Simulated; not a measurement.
# N on Cu(100): change of the work function, part 3 of 4

Wanted: Δφ(θ) for N/Cu(100), starting from the hollow site.

Plane-wave DFT, PBE, built-in PAW.

So far, work function, upper face (eV): step 2 (the clean slab) 4.57; step 3 (37 atoms, coverage 0.111 ML, cell 3x3) 4.71.

## (4) Adsorbate added, k-mesh 6×6×1, coverage 0.25 ML

System of this step: Cu16N (N/Cu(100)). The cell holds 17 atoms: 16 Cu and 1 N. Its edges and angles: a = 5.105 Å, b = 5.105 Å, c = 24.473 Å, α = 90.0°, β = 90.0°, γ = 90.0°. Vacuum lies along c.

Another coverage, to see how the dipoles act on each other as their distance changes.

input.yaml

```yaml
crystal:
  lattice:
    - [5.1053109602, 0.0, 0.0]
    - [0.0, 5.1053109602, 0.0]
    - [0.0, 0.0, 24.4733545951]
  atoms:
    - { symbol: Cu, position: [0.25, 0.25, 0.3677468884] }
    - { symbol: Cu, position: [0.0, 0.0, 0.4415005699] }
    - { symbol: Cu, position: [0.25, 0.25, 0.516534416] }
    - { symbol: Cu, position: [0.0, 0.0, 0.5891292667] }
    - { symbol: Cu, position: [0.25, 0.75, 0.3677468884] }
    - { symbol: Cu, position: [0.0, 0.5, 0.4415005699] }
    - { symbol: Cu, position: [0.25, 0.75, 0.516534416] }
    - { symbol: Cu, position: [0.0, 0.5, 0.5891292667] }
    - { symbol: Cu, position: [0.75, 0.25, 0.3677468884] }
    - { symbol: Cu, position: [0.5, 0.0, 0.4415005699] }
    - { symbol: Cu, position: [0.75, 0.25, 0.516534416] }
    - { symbol: Cu, position: [0.5, 0.0, 0.5891292667] }
    - { symbol: Cu, position: [0.75, 0.75, 0.3677468884] }
    - { symbol: Cu, position: [0.5, 0.5, 0.4415005699] }
    - { symbol: Cu, position: [0.75, 0.75, 0.516534416] }
    - { symbol: Cu, position: [0.5, 0.5, 0.5891292667] }
    - { symbol: "N", position: [0.25, 0.25, 0.6322531116] }
kpoints:
  mp_grid: { grid: [6, 6, 1] }
hamiltonian:
  xc: pbe
scf:
  occupations: { method: fermi_dirac, width: 0.1 }
  convergence: { dr2_threshold: 1.0e-08 }
efield:
  axis: 3
  dipole_correction: true
  ramp_position: 0.97
  ramp_width: 0.06
relax:
  f_tol: 0.02
  max_steps: 60
  constraints: [{ sites: [0, 1, 4, 5, 8, 9, 12, 13] }]
output:
  dos: { projected: true, e_range: [-8, 4] }
  write_potential: true
  write_density: true
  volumetric_format: npy
  elf: true
```

Started as:

```bash
> dft run input.yaml --threads 4 --pin off --max-ram 16384MiB --backend cpu --events-out ev --progress --plain --runs-dir out
```

Numbers of over 12 decimals in the logs are rounded to 6 here.

What it wrote:

```text
[...]
Crystal: 17 atoms, lattice volume = 637.878 Å³
Basis set: ecut = 420 eV, 12441 PW (Γ), exchange–correlation on 72×72×360 points (8 copies of the dense FFT grid, shifted against one another)
Bands: 186, of which v1, the nominal top of the filled ones, is band 155 counted from 1 (154 counted from 0)
Symmetry: 8 space group operations
[...]
k-points: 10 of 36
[...]
SCF iter   1: F=—  HF=-106380.834091 eV  |F-HF|=—  |Δ(HF+E_count)|=         —  Δρ=2.16e-3  dr2=5.49e-2  ethr=1.77e-3  p=-0.173 e·Å  D=-4.91e-2 V/Å  ΔV_dip=1.20 eV  dr2_dipole=1.02e-2  V_vac-E_F(+/−)=5.62/4.42 eV  ⟨swp⟩=8.7  Hψ=8482  notcnv=0  defer=119
[...]
SCF iter  11: F=-106380.843218 eV  HF=-106380.843218 eV  |F-HF|=9.22e-8  |Δ(HF+E_count)|=   1.25e-7  Δρ=1.09e-6  dr2=5.55e-9  ethr=3.24e-12  p=-0.173 e·Å  D=-4.89e-2 V/Å  ΔV_dip=1.20 eV  dr2_dipole=1.62e-10  V_vac-E_F(+/−)=5.66/4.46 eV  ⟨swp⟩=19.4  Hψ=15722  notcnv=0
SCF 1 converged in 11 iterations: F = -106380.843218 eV  dr2 = 5.55e-9
[...]
relax step   1: F+E_penalty+E_count = -106380.84321760 eV  Δ(F+E_penalty+E_count) = +0.000e0 eV  max|allowed force component| = 2.663e0 eV/Å  Δτ_max = 0.0000 Å  (11 SCF iters, accepted)
[...]
SCF iter  11: F=-106381.190859 eV  HF=-106381.190859 eV  |F-HF|=7.95e-8  |Δ(HF+E_count)|=   9.11e-8  Δρ=8.27e-7  dr2=2.39e-9  ethr=3.24e-12  p=-0.141 e·Å  D=-4.01e-2 V/Å  ΔV_dip=0.98 eV  dr2_dipole=5.93e-12  V_vac-E_F(+/−)=5.44/4.46 eV  ⟨swp⟩=13.6  Hψ=14488  notcnv=0
SCF 2 converged in 11 iterations: F = -106381.190859 eV  dr2 = 2.39e-9
relax step   2: F+E_penalty+E_count = -106381.19085880 eV  Δ(F+E_penalty+E_count) = -3.476e-1 eV  max|allowed force component| = 1.855e0 eV/Å  Δτ_max = 0.1384 Å  (11 SCF iters, accepted)
SCF iter   1: F=—  HF=-106381.573585 eV  |F-HF|=—  |Δ(HF+E_count)|=         —  Δρ=7.93e-3  dr2=3.26e-1  ethr=9.92e-4  p=-0.141 e·Å  D=-4.01e-2 V/Å  ΔV_dip=0.98 eV  dr2_dipole=1.67e-2  V_vac-E_F(+/−)=5.44/4.45 eV  ⟨swp⟩=4.6  Hψ=4076  notcnv=0  defer=169
[...]
SCF iter  12: F=-106381.487963 eV  HF=-106381.487963 eV  |F-HF|=7.63e-8  |Δ(HF+E_count)|=   1.32e-8  Δρ=5.15e-7  dr2=1.41e-9  ethr=3.24e-12  p=-0.094 e·Å  D=-2.66e-2 V/Å  ΔV_dip=0.65 eV  dr2_dipole=8.12e-11  V_vac-E_F(+/−)=5.12/4.47 eV  ⟨swp⟩=13.5  Hψ=14217  notcnv=0
SCF 3 converged in 12 iterations: F = -106381.487963 eV  dr2 = 1.41e-9
relax step   3: F+E_penalty+E_count = -106381.48796336 eV  Δ(F+E_penalty+E_count) = -2.971e-1 eV  max|allowed force component| = 3.779e-1 eV/Å  Δτ_max = 0.1985 Å  (12 SCF iters, accepted)
[...]
relax step   4: F+E_penalty+E_count = -106381.51843663 eV  Δ(F+E_penalty+E_count) = -3.047e-2 eV  max|allowed force component| = 1.983e-1 eV/Å  Δτ_max = 0.0660 Å  (11 SCF iters, accepted)
[...]
relax step   5: F+E_penalty+E_count = -106381.53066559 eV  Δ(F+E_penalty+E_count) = -1.223e-2 eV  max|allowed force component| = 6.400e-2 eV/Å  Δτ_max = 0.0706 Å  (11 SCF iters, accepted)
SCF iter   1: F=—  HF=-106381.534581 eV  |F-HF|=—  |Δ(HF+E_count)|=         —  Δρ=1.27e-3  dr2=6.92e-3  ethr=2.44e-5  p=-0.073 e·Å  D=-2.07e-2 V/Å  ΔV_dip=0.51 eV  dr2_dipole=2.79e-4  V_vac-E_F(+/−)=4.98/4.47 eV  ⟨swp⟩=3.0  Hψ=3638  notcnv=0  defer=177
[...]
SCF iter  10: F=-106381.532466 eV  HF=-106381.532466 eV  |F-HF|=4.00e-8  |Δ(HF+E_count)|=   5.52e-8  Δρ=7.69e-7  dr2=2.34e-9  ethr=3.24e-12  p=-0.068 e·Å  D=-1.93e-2 V/Å  ΔV_dip=0.47 eV  dr2_dipole=3.73e-11  V_vac-E_F(+/−)=4.95/4.48 eV  ⟨swp⟩=12.5  Hψ=14178  notcnv=0
SCF 6 converged in 10 iterations: F = -106381.532466 eV  dr2 = 2.34e-9
relax step   6: F+E_penalty+E_count = -106381.53246608 eV  Δ(F+E_penalty+E_count) = -1.800e-3 eV  max|allowed force component| = 7.976e-3 eV/Å  Δτ_max = 0.0386 Å  (10 SCF iters, accepted)
[...]
SCF converged after 10 iterations
Free energy (F): -106381.532466 eV
[...]
Internal energy: -106381.368226 eV  (E = F + TS)
E sigma→0 (E₀):  -106381.450346 eV
Entropy (-TS):   -0.164240 eV (-9.661 meV/atom)
Fermi energy:    1.837977 eV
Dipole field:    D = -0.019260 V/Å  (p = -0.067895 e·Å, saw-weighted, corrected)
Work function:   Φ+ = 4.9468 eV   Φ− = 4.4755 eV
[...]
--- Forces (eV/Å), atoms counted from 1 ---
  atom   1  Cu    -0.00000000     0.00000000     0.11565675
  atom   2  Cu    -0.03189743    -0.03189743    -0.11377299
  atom   3  Cu     0.00000000     0.00000000    -0.00797611
  atom   4  Cu     0.00628619     0.00628619    -0.00062713
  atom   5  Cu    -0.00000000     0.00000000     0.11213537
  atom   6  Cu    -0.03189743     0.03189743    -0.11377299
  atom   7  Cu     0.00000000     0.00000000    -0.00067320
  atom   8  Cu     0.00628619    -0.00628619    -0.00062713
  atom   9  Cu     0.00000000     0.00000000     0.11213537
  atom  10  Cu     0.03189743    -0.03189743    -0.11377299
  atom  11  Cu    -0.00000000     0.00000000    -0.00067320
  atom  12  Cu    -0.00628619     0.00628619    -0.00062713
  atom  13  Cu    -0.00000000     0.00000000     0.12407473
  atom  14  Cu     0.03189743     0.03189743    -0.11377299
  atom  15  Cu     0.00000000     0.00000000    -0.00008135
  atom  16  Cu    -0.00628619    -0.00628619    -0.00062713
  atom  17  N     -0.00000000     0.00000000     0.00300344
  max |Σ_I F_I| component: 1.28e-6 eV/Å
--- Band table (eV; the first three rows and the last of 10) ---
  k-point 0: bands = [... 151 lower, 1.4950, 1.5576, 1.5576, 1.6037, 1.7346, 1.8147, 1.8147, 2.0292, ... 27 higher]
  k-point 1: bands = [... 151 lower, 1.0803, 1.2112, 1.7519, 1.8010, 2.0884, 2.2131, 2.2826, 3.0881, ... 27 higher]
  k-point 2: bands = [... 151 lower, 1.2139, 1.2413, 2.0445, 2.1829, 2.2087, 2.7431, 2.8499, 3.4646, ... 27 higher]
  k-point 9: bands = [... 151 lower, 0.6186, 0.9811, 1.5713, 1.5713, 1.9673, 2.0184, 3.4353, 3.4353, ... 27 higher]
--- Relaxed structure (6 steps of the walk, 6 accepted, 0 SCFs on fresh bases) ---
  F+E_penalty+E_count = -106381.53246608 eV   max|allowed force component| = 7.976e-3 eV/Å
  atoms:
    - { symbol: Cu, position: [0.25, 0.25, 0.3677468884] }
    - { symbol: Cu, position: [0.0, 0.0, 0.4415005699] }
    - { symbol: Cu, position: [0.25, 0.25, 0.515707] }
    - { symbol: Cu, position: [-0.00567922, -0.00567922, 0.592105] }
    - { symbol: Cu, position: [0.25, 0.750000, 0.3677468884] }
    - { symbol: Cu, position: [0.0, 0.5, 0.4415005699] }
    - { symbol: Cu, position: [0.25, 0.750000, 0.515713] }
    - { symbol: Cu, position: [-0.00567922, 0.505679, 0.592105] }
    - { symbol: Cu, position: [0.750000, 0.25, 0.3677468884] }
    - { symbol: Cu, position: [0.5, 0.0, 0.4415005699] }
    - { symbol: Cu, position: [0.750000, 0.25, 0.515713] }
    - { symbol: Cu, position: [0.505679, -0.00567922, 0.592105] }
    - { symbol: Cu, position: [0.750000, 0.750000, 0.3677468884] }
    - { symbol: Cu, position: [0.5, 0.5, 0.4415005699] }
    - { symbol: Cu, position: [0.750000, 0.750000, 0.518553] }
    - { symbol: Cu, position: [0.505679, 0.505679, 0.592105] }
    - { symbol: N, position: [0.25, 0.25, 0.611326] }
```

Wall time 4.7 min (4 threads of Arm Neoverse V1, shared host); peak memory 3 GiB; 19 min of CPU time.

The steps of the relaxation:

```csv
step,energy less that of the first step (eV),largest force component (eV/Å)
1,0.0000,2.6629
2,-0.3476,1.8546
3,-0.6447,0.3779
4,-0.6752,0.1983
5,-0.6874,0.0640
6,-0.6892,0.0080
```

The run keeps the 8 symmetry operations that it works with, so distortions that break them were not tested.

The atoms that moved most (Å):

```csv
atom,dx,dy,dz,length
N17,0.000,0.000,-0.512,0.512
Cu4,-0.029,-0.029,0.073,0.084
Cu12,0.029,-0.029,0.073,0.084
Cu8,-0.029,0.029,0.073,0.084
Cu16,0.029,0.029,0.073,0.084
Cu15,0.000,0.000,0.049,0.049
Cu3,0.000,0.000,-0.020,0.020
Cu11,0.000,0.000,-0.020,0.020
```

The relaxed structure:

```cif
data_structure
_symmetry_space_group_name_H-M 'P 1'
_symmetry_Int_Tables_number 1
_cell_length_a 5.1053
_cell_length_b 5.1053
_cell_length_c 24.4734
_cell_angle_alpha 90.000
_cell_angle_beta 90.000
_cell_angle_gamma 90.000
_cell_volume 637.88
loop_
_atom_site_label
_atom_site_type_symbol
_atom_site_fract_x
_atom_site_fract_y
_atom_site_fract_z
_atom_site_occupancy
Cu1 Cu 0.25000 0.25000 0.36775 1
Cu2 Cu 0.00000 0.00000 0.44150 1
Cu3 Cu 0.25000 0.25000 0.51571 1
Cu4 Cu 0.99432 0.99432 0.59211 1
Cu5 Cu 0.25000 0.75000 0.36775 1
Cu6 Cu 0.00000 0.50000 0.44150 1
Cu7 Cu 0.25000 0.75000 0.51571 1
Cu8 Cu 0.99432 0.50568 0.59211 1
Cu9 Cu 0.75000 0.25000 0.36775 1
Cu10 Cu 0.50000 0.00000 0.44150 1
Cu11 Cu 0.75000 0.25000 0.51571 1
Cu12 Cu 0.50568 0.99432 0.59211 1
Cu13 Cu 0.75000 0.75000 0.36775 1
Cu14 Cu 0.50000 0.50000 0.44150 1
Cu15 Cu 0.75000 0.75000 0.51855 1
Cu16 Cu 0.50568 0.50568 0.59211 1
N17 N 0.25000 0.25000 0.61133 1
```

Numbers from this step:

```yaml
energy_at_zero_smearing: -106381.4503 eV
work_function_upper_face: 4.947 eV
work_function_lower_face: 4.475 eV
dipole_along_the_normal: -0.06790 e·Å
step_between_the_vacuum_levels: 0.4713 eV
```

The density of states has structure finer than the step of the table below, so its rows give means over 0.25 eV, whole bins alone (the curve runs from -8 to 1.98 eV). Peaks (eV: height): -2.800: 75.7, -2.710: 73.2, -2.320: 77.9, -2.260: 78.1, -1.890: 89.0, -1.740: 86.4, -1.530: 74.1.

Table of density of states by energy, zero at the Fermi level; means over each step:

```csv
energy (eV),density of states (states/eV a cell)
-7.75,1.41
-7.50,1.42
-7.25,0.995
-7.00,1.87
-6.75,5.12
-6.50,2.33
-6.25,5.03
-6.00,6.87
-5.75,6.43
-5.50,5.58
-5.25,5.54
-5.00,8.72
-4.75,10.1
-4.50,16.8
-4.25,21.9
-4.00,38.0
-3.75,35.8
-3.50,31.0
-3.25,39.0
-3.00,49.3
-2.75,65.2
-2.50,52.4
-2.25,66.7
-2.00,62.2
-1.75,75.0
-1.50,49.7
-1.25,13.4
-1.00,8.79
-0.75,8.67
-0.50,5.72
-0.25,6.24
0.00,5.03
0.25,5.43
0.50,6.97
0.75,6.09
1.00,3.89
1.25,3.47
1.50,6.27
1.75,3.69
```

Projected DOS per atom over height of the atomic layer and energy from the Fermi level. Layers: Cu4 Cu4 Cu4 Cu4 N from below.

Ten even steps from '0' (0.02 states/eV) to '9' (5.68 states/eV), each cell a mean:
```
00000
00000
00000
00001
00001
00001
10011
63310
96850
85580
55570
34440
24440
14420
02110
00001
00001
00003
00000
00000
00000
00000
```
Columns: height of the atomic layer (Å) from 9 to 15.0 (not evenly spaced); rows upwards: energy from the Fermi level (eV) from -7.96 to 1.95.

Electrostatic potential energy in the ca plane at fractional y = 0.250, with atoms of Cu and N within 0.2 Å of it. With pseudopotentials it is smooth inside the atoms' cores, unlike the true potential.

Ten even steps from '0' (-51 eV) to '9' (7 eV), each cell a mean:
```
99999888899999988889999999999999999999999999
99998633689999853368999999999999999999999999
99997200389999620038999999999999999999999999
99997100279999610038999999999999999999999999
99998411589999731158999999999999999999999999
99999766899999876689999999999999999999999999
99999988999899998899999999999999999999999999
99999888899999988889998999999999999999999999
99998633689999853368986589999999999999999999
99997200389999620038961049999999999999999999
99997100279999610028850039999999999999999999
99998411589999731158973269999999999999999999
99999766899999876689988899999999999999999999
99999988999899998899999999999999999999999999
```
Columns run along c (16.0 Å, from fractional 0.27 to 0.93 of the cell; values clipped at the 3rd and 97th percentile), rows up along a (5.1 Å). Atoms in or near the plane, at fractional coordinates: Cu at (0.37, 0.25), Cu at (0.52, 0.25), Cu at (0.37, 0.75), Cu at (0.52, 0.75), N at (0.61, 0.25).

Valence density in the ca plane at fractional y = 0.250, with atoms of Cu and N within 0.2 Å of it. It is the smooth field of the valence electrons, not physical close to the nuclei.

Ten steps, logarithmic in the rise over the least value, from '0' (0 e/Å³) to '9' (40 e/Å³), each cell a mean:
```
00000111100110111110000000000000000000000000
00001244210000134421000000000000000000000000
00001598510000269841000000000000000000000000
00002699510000279951000000000000000000000000
00001476310000147631000000000000000000000000
00000122110000112210000000000000000000000000
00000011100110011100011000000000000000000000
00000111100110111110111110000000000000000000
00001244210000134421123321000000000000000000
00001598510000269841124431000000000000000000
00002699510000279951134431000000000000000000
00001476310000147631123431000000000000000000
00000122110000112210112210000000000000000000
00000011100110011100011100000000000000000000
```
Columns run along c (16.0 Å, from fractional 0.27 to 0.93 of the cell), rows up along a (5.1 Å). Atoms in or near the plane, at fractional coordinates: Cu at (0.37, 0.25), Cu at (0.52, 0.25), Cu at (0.37, 0.75), Cu at (0.52, 0.75), N at (0.61, 0.25).

ELF in the ca plane at fractional y = 0.250, with atoms of Cu and N within 0.2 Å of it. It is the smooth field of the valence electrons, not physical close to the nuclei.

Ten even steps from '0' (0.00) to '9' (0.81), each cell a mean:
```
00122222232223322222222221000000000000000000
00111232222223223222222211000000000000000000
00112376322222247622222211000000000000000000
00112498322222249831222211000000000000000000
00111244222222224422222211000000000000000000
00122222222223222222222211000000000000000000
00122222332223322222222221100000000000000000
00122222233223322222235664210000000000000000
00111232222223223211379997420000000000000000
00112376322232237621586699631000000000000000
00112498322232249821585499731000000000000000
00111244222232224421488898520000000000000000
00112222222223222212357886310000000000000000
00122222332223322222223332100000000000000000
```
Columns run along c (16.0 Å, from fractional 0.27 to 0.93 of the cell), rows up along a (5.1 Å). Atoms in or near the plane, at fractional coordinates: Cu at (0.37, 0.25), Cu at (0.52, 0.25), Cu at (0.37, 0.75), Cu at (0.52, 0.75), N at (0.61, 0.25).

The relaxation took 6 steps and lowered the energy by 0.69 eV; the largest force on the free atoms ends at 0.0080 eV/Å.

By hand: a sheet of dipoles makes a step −p/(ε₀A) in the electron's potential. With e/ε₀ = 180.95 V·Å, p = -0.06790 e·Å and A = 26.06 Å², that is −180.95 × (-0.06790) / 26.06 = +0.471 eV, and the two vacuum levels of the run differ by +0.471 eV.

The covered face has 4.95 eV, +0.38 eV against the clean one; the bare back face has moved by -0.11 eV, a measure of how thin the slab is.

## (5) The covered slab, k-mesh 6×6×1, coverage 0.5 ML

System of this step: Cu8N (N/Cu(100)). The cell holds 18 atoms: 16 Cu and 2 N. Cell: a = 5.105 Å, b = 5.105 Å, c = 24.473 Å, α = 90.0°, β = 90.0°, γ = 90.0°. Vacuum lies along c.

Another coverage, to see how the dipoles act on each other as their distance changes.

Changes to input.yaml since step 4:

```diff
@@ -23,2 +23,3 @@
     - { symbol: "N", position: [0.25, 0.25, 0.6322531116] }
+    - { symbol: "N", position: [0.75, 0.75, 0.6322531116] }
 kpoints:
```

What it wrote:

```text
[...]
Crystal: 18 atoms, lattice volume = 637.878 Å³
Basis set: ecut = 420 eV, 12441 PW (Γ), exchange–correlation on 72×72×360 points (8 copies of the dense FFT grid, shifted against one another)
Bands: 189, of which v1, the nominal top of the filled ones, is band 157 counted from 1 (156 counted from 0)
Symmetry: 16 space group operations
[...]
- { symbol: Cu, position: [0, 0.5, 0.597080] }
[...]
- { symbol: Cu, position: [0.750000, 0.750000, 0.3677468884] }
    - { symbol: Cu, position: [0.5, 0.5, 0.4415005699] }
    - { symbol: Cu, position: [0.750000, 0.750000, 0.516280] }
    - { symbol: Cu, position: [0.5, 0.5, 0.597080] }
    - { symbol: N, position: [0.25, 0.25, 0.605942] }
    - { symbol: N, position: [0.750000, 0.750000, 0.605942] }
[key lines of the parts left out:]
SCF converged after 9 iterations
Free energy (F): -106765.252901 eV
Fermi energy:    2.102461 eV
Dipole field:    D = -0.007922 V/Å  (p = -0.027926 e·Å, saw-weighted, corrected)
Work function:   Φ+ = 4.6715 eV   Φ− = 4.4776 eV
```

Wall time 5.7 min (4 threads); peak memory 3.1 GiB; 22 min of CPU time.

Step by step:

```csv
step,energy less that of the first step (eV),largest force component (eV/Å)
1,0.0000,3.1121
2,-0.9201,2.3624
3,-1.9252,1.2469
4,-2.3075,0.6991
5,-2.4329,0.1765
6,-2.4460,0.0335
7,-2.4465,0.0055
```

The run keeps the 16 symmetry operations that it works with, so distortions that break them were not tested.

The atoms that moved most (Å):

```csv
atom,dx,dy,dz,length
N18,0.000,0.000,-0.644,0.644
N17,0.000,0.000,-0.644,0.644
Cu4,0.000,0.000,0.195,0.195
Cu8,0.000,0.000,0.195,0.195
Cu16,0.000,0.000,0.195,0.195
Cu12,0.000,0.000,0.195,0.195
Cu3,0.000,0.000,-0.006,0.006
Cu15,0.000,0.000,-0.006,0.006
```

Final coordinates:

```
Cu N
1.0
     5.10531    0.00000    0.00000
     0.00000    5.10531    0.00000
     0.00000    0.00000   24.47335
Cu N
16 2
Direct
  0.25000 0.25000 0.36775
  0.00000 0.00000 0.44150
  0.25000 0.25000 0.51628
  0.00000 0.00000 0.59708
  0.25000 0.75000 0.36775
  0.00000 0.50000 0.44150
  0.25000 0.75000 0.51655
  0.00000 0.50000 0.59708
  0.75000 0.25000 0.36775
  0.50000 0.00000 0.44150
  0.75000 0.25000 0.51655
  0.50000 0.00000 0.59708
  0.75000 0.75000 0.36775
  0.50000 0.50000 0.44150
  0.75000 0.75000 0.51628
  0.50000 0.50000 0.59708
  0.25000 0.25000 0.60594
  0.75000 0.75000 0.60594
```

The relaxation took 7 steps and lowered the energy by 2.4 eV; the largest force on the free atoms ends at 0.0055 eV/Å.

The covered face has 4.67 eV, +0.10 eV against the clean one; the bare back face has moved by -0.10 eV, a measure of how thin the slab is.

(Continued in part 4 of 4.)

[Logs are printed without paths, hosts, clocks, repeated set-up lines and the standing remarks that a program may print on its own settings, such as how far it seeks lower states.]

[Hosts, paths, dates, database ids (printed as entryN), source tags and the programs' standing remarks are cut or masked in the printed files.]

[Maps of the electrostatic potential energy from the program leave out the sawtooth potential of an applied field or a dipole correction, so their vacuum need not be flat; planar profiles and work functions include it.]

[The density of states shown here was stored with 400 of the rows of the run's finer table, so its peaks can read low, often by over a quarter, or be missed, and its means over a window can be off by a tenth or more.]
